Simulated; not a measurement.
# LaTaS3 (Pm-3m): the Drude term of Re ε in the infrared

Re ε of LaTaS3 (Pm-3m) at low photon energies is read from one computed spectrum; the carriers' damping was typed as γ = 0.1 eV.

Cell: a, b, c = 4.783, 4.783, 4.783 Å (primitive vectors), 5 atoms.

Method: PBE, independent particles, k-mesh 7×7×7 with interpolation inside its cells, Gaussian parameter 0.15 eV.

Launch of the response step: `dft run input.yaml --threads 2 --pin off --max-ram 5120MiB --backend cpu --events-out ev --progress --plain --runs-dir out`. The run took 55 s, on 2 threads of Arm Neoverse V2, on a shared host.

| photon energy E (eV) | wavelength (µm) | Re ε |
| --- | --- | --- |
| 0.25 | 4.96 | ? |
| 0.30 | 4.13 | -223.8 |
| 0.35 | 3.54 | -167.5 |
| 0.40 | 3.10 | -128.4 |
| 0.50 | 2.48 | -78.5 |
| 0.60 | 2.07 | -49.5 |
| 0.70 | 1.77 | -32.8 |

A Drude term over a constant background gives Re ε = ε_b − ωp²/(E² + γ²), linear in 1/(E² + γ²).

Working, on the rows shown:

| x = 1/(E² + γ²) (eV⁻²) | y = Re ε |
| --- | --- |
| 10 | -223.8 |
| 7.54717 | -167.5 |
| 5.88235 | -128.4 |
| 3.84615 | -78.5 |
| 2.7027 | -49.5 |
| 2 | -32.8 |

Means: x̄ = 5.3297, ȳ = -113.42. Σ(x − x̄)(y − ȳ) = -1132, Σ(x − x̄)² = 47.22. Slope = -1132 / 47.22 = -23.97; intercept = ȳ − slope · x̄ = 14.329. The line misses the rows shown by at most 1.7.

Task: What does the fit predict for the withheld row, and how well does it do?

Result: At x = 13.793 the line gives y = -316.27. The run gave -309.2, so the extrapolation is off by 7.1, 3 % of the range in the table.

Refitted with all rows, the slope is -23.5 and the intercept 12.251. These give ωp = √(−slope) = 4.85 eV, against 4.87 eV from the program's Fermi-surface sum, and an intercept of 12.3. Taking the program's Drude term off the rows leaves 18 at the lowest energy and 15 at the highest, so the background isn't constant: interband transitions lie in or near the window, and neither fitted number can be trusted. The structure is a model and need not exist. The values come from a sum over the points of one k-mesh and carry its error, which is largest for Fermi-surface quantities. Spin-orbit coupling is left out.
